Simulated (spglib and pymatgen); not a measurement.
## Ce4MgRu structure problem

```yaml
crystal:
  lattice:
    - [0.00000, 6.89797, 6.89797]
    - [6.89797, 0.00000, 6.89797]
    - [6.89797, 6.89797, 0.00000]
  atoms:
    - { symbol: Ce, position: [0.71431, 0.09523, 0.09523] }
    - { symbol: Ce, position: [0.09523, 0.71431, 0.09523] }
    - { symbol: Ce, position: [0.09523, 0.09523, 0.71431] }
    - { symbol: Ce, position: [0.09523, 0.09523, 0.09523] }
    - { symbol: Ce, position: [0.69041, 0.30959, 0.30959] }
    - { symbol: Ce, position: [0.69041, 0.69041, 0.30959] }
    - { symbol: Ce, position: [0.30959, 0.69041, 0.69041] }
    - { symbol: Ce, position: [0.30959, 0.30959, 0.69041] }
    - { symbol: Ce, position: [0.30959, 0.69041, 0.30959] }
    - { symbol: Ce, position: [0.69041, 0.30959, 0.69041] }
    - { symbol: Ce, position: [0.56125, 0.93875, 0.93875] }
    - { symbol: Ce, position: [0.56125, 0.56125, 0.93875] }
    - { symbol: Ce, position: [0.93875, 0.56125, 0.56125] }
    - { symbol: Ce, position: [0.93875, 0.93875, 0.56125] }
    - { symbol: Ce, position: [0.93875, 0.56125, 0.93875] }
    - { symbol: Ce, position: [0.56125, 0.93875, 0.56125] }
    - { symbol: Mg, position: [0.32915, 0.32915, 0.01255] }
    - { symbol: Mg, position: [0.32915, 0.32915, 0.32915] }
    - { symbol: Mg, position: [0.01255, 0.32915, 0.32915] }
    - { symbol: Mg, position: [0.32915, 0.01255, 0.32915] }
    - { symbol: Ru, position: [0.33945, 0.88685, 0.88685] }
    - { symbol: Ru, position: [0.88685, 0.33945, 0.88685] }
    - { symbol: Ru, position: [0.88685, 0.88685, 0.33945] }
    - { symbol: Ru, position: [0.88685, 0.88685, 0.88685] }
```

Problem. Convert this structure to an XYZ file.

Solution. 
```xyz
24
Lattice="0.0000 6.8980 6.8980 6.8980 0.0000 6.8980 6.8980 6.8980 0.0000" Properties=species:S:1:pos:R:3 pbc="T T T"
Ce     1.3138     5.5842     5.5842
Ce     5.5842     1.3138     5.5842
Ce     5.5842     5.5842     1.3138
Ce     1.3138     1.3138     1.3138
Ce     4.2711     6.8980     6.8980
Ce     6.8980     6.8980     9.5249
Ce     9.5249     6.8980     6.8980
Ce     6.8980     6.8980     4.2711
Ce     6.8980     4.2711     6.8980
Ce     6.8980     9.5249     6.8980
Ce    12.9509    10.3470    10.3470
Ce    10.3470    10.3470     7.7430
Ce     7.7430    10.3470    10.3470
Ce    10.3470    10.3470    12.9509
Ce    10.3470    12.9509    10.3470
Ce    10.3470     7.7430    10.3470
Mg     2.3570     2.3570     4.5409
Mg     4.5409     4.5409     4.5409
Mg     4.5409     2.3570     2.3570
Mg     2.3570     4.5409     2.3570
Ru    12.2349     8.4590     8.4590
Ru     8.4590    12.2349     8.4590
Ru     8.4590     8.4590    12.2349
Ru    12.2349    12.2349    12.2349
```

Coordinates from mp-866461 of the Materials Project (computed, not measured). (spglib and pymatgen; tolerance 0.01 Å.)
